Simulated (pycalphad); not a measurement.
CALPHAD calculation (pycalphad, COST 507 light-alloy database (1999)), 1 atm. The database dates from 1999; later assessments differ in places, in temperatures and in the compounds included. Diffusion is slow at the low end, where real alloys seldom reach equilibrium.

Question: How does the equilibrium phase assembly of Cu-1.09Fe (at.%) change on cooling from 1777 °C to 227 °C?

Answer: 
```tsv
T (°C)	phases above	phases below
1089.5	liquid	fcc + liquid
1088.1	fcc + liquid	fcc
820.4	fcc	bcc + fcc
```
Changes were sought between steps of 50 K, so a narrower field can be missed.
